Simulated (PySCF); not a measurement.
CH₄BeOSe, SMILES C[O][Be][SeH]. Atoms are numbered in the order given.

```xyz
8

Be    -0.4476    -0.2283    -0.3486
O     -1.4678    -0.7312    -1.1454
C     -2.5032    -1.1966    -1.9346
H     -3.2743    -0.4185    -2.0791
H     -2.1347    -1.4997    -2.9310
H     -2.9884    -2.0746    -1.4718
Se     1.0732     0.5277     0.7832
H      0.4587    -0.0053     2.0171
```

Geometry: B3LYP-D3(BJ)/def2-SVP. One conformer was computed; it need not be the lowest.

Calculation: ωB97X/def2-TZVPD in PySCF.

Mulliken values depend strongly on the basis, most of all with diffuse functions as here. ESP charges are fitted to the potential on shells at 1.4 to 2.0 van der Waals radii. Atomic charges (e):

```tsv
atom	meta-Löwdin	ESP fit	Mulliken	IAO
Be1	1.34	0.38	-0.24	1.50
O2	-0.99	-0.15	0.10	-1.08
C3	-0.09	-0.50	-0.34	-0.17
H4	0.10	0.17	0.20	0.13
H5	0.11	0.18	0.20	0.13
H6	0.10	0.16	0.20	0.13
Se7	-0.64	-0.34	-0.22	-0.70
H8	0.06	0.11	0.10	0.05
```
